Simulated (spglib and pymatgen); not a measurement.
**CePtRh in Imma**

```cif
data_Ce4Pt4Rh4
_chemical_formula_sum 'Ce4 Rh4 Pt4'
_space_group_name_H-M_alt 'Imma'
_space_group_IT_number 74
_space_group_name_Hall '-I 2b 2'
_cell_length_a 5.38659
_cell_length_b 5.45427
_cell_length_c 7.66562
_cell_angle_alpha 90.000
_cell_angle_beta 90.000
_cell_angle_gamma 90.000
loop_
_atom_site_label
_atom_site_type_symbol
_atom_site_symmetry_multiplicity
_atom_site_Wyckoff_symbol
_atom_site_fract_x
_atom_site_fract_y
_atom_site_fract_z
_atom_site_occupancy
Ce1 Ce 4 e 0.00000 0.75000 0.12690 1
Rh1 Rh 4 b 0.00000 0.00000 0.50000 1
Pt1 Pt 4 c 0.25000 0.25000 0.25000 1
```

Describe the stacking of atomic layers parallel to (010) and the surface mesh of an ideal cut.

Surface mesh 5.387 Å × 7.666 Å, angle 90.0°, area 41.29 Å². The stacking repeats (up to a lateral shift) every 2.727 Å. Layers (atoms within 0.1 Å grouped), per mesh:

```json
[
 {"layer": "1", "height (Å)": "0.00", "atoms": "Rh2", "gap to next (Å)": "1.36"},
 {"layer": "2", "height (Å)": "1.36", "atoms": "Ce2 Pt2", "gap to next (Å)": "1.36"}
]
```

The structure is the DFT-relaxed one (GGA, GGA+U or r2SCAN) of Materials Project entry mp-1226551. By spglib and pymatgen, symprec 0.01 Å.
